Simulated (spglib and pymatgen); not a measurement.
InGaBr$_{4}$ in P2/c

Space group P2/c (No. 13); a = 8.9397 Å, b = 7.5067 Å, c = 13.1739 Å, α = γ = 90.00°, β = 105.86°

| atom | site | symmetry | x | y | z |
|---|---|---|---|---|---|
| In | 2e | 2 | 0.0000 | 0.1089 | 0.2500 |
| In | 2f | 2 | 0.5000 | 0.5822 | 0.2500 |
| Ga | 4g | 1 | 0.2171 | 0.7153 | 0.4530 |
| Br | 4g | 1 | 0.3420 | 0.0741 | 0.8728 |
| Br | 4g | 1 | 0.2858 | 0.4299 | 0.4106 |
| Br | 4g | 1 | 0.3013 | 0.2427 | 0.1371 |
| Br | 4g | 1 | 0.0510 | 0.2342 | 0.6041 |

Question: Generate every atomic position in the conventional cell.

Answer: 24 atoms, in fractional coordinates:

```
atom       x       y       z
----  ------  ------  ------
In    0.0000  0.1089  0.2500
In    0.0000  0.8911  0.7500
In    0.5000  0.4178  0.7500
In    0.5000  0.5822  0.2500
Ga    0.2171  0.2847  0.9530
Ga    0.2171  0.7153  0.4530
Ga    0.7829  0.2847  0.5470
Ga    0.7829  0.7153  0.0470
Br    0.3420  0.0741  0.8728
Br    0.3420  0.9259  0.3728
Br    0.6580  0.0741  0.6272
Br    0.6580  0.9259  0.1272
Br    0.2858  0.4299  0.4106
Br    0.2858  0.5701  0.9106
Br    0.7142  0.4299  0.0894
Br    0.7142  0.5701  0.5894
Br    0.3013  0.2427  0.1371
Br    0.3013  0.7573  0.6371
Br    0.6987  0.2427  0.3629
Br    0.6987  0.7573  0.8629
Br    0.0510  0.2342  0.6041
Br    0.0510  0.7658  0.1041
Br    0.9490  0.2342  0.8959
Br    0.9490  0.7658  0.3959
```

The structure is the DFT-relaxed one (GGA, GGA+U or r2SCAN) of Materials Project entry mp-541283. By spglib and pymatgen, symprec 0.01 Å.
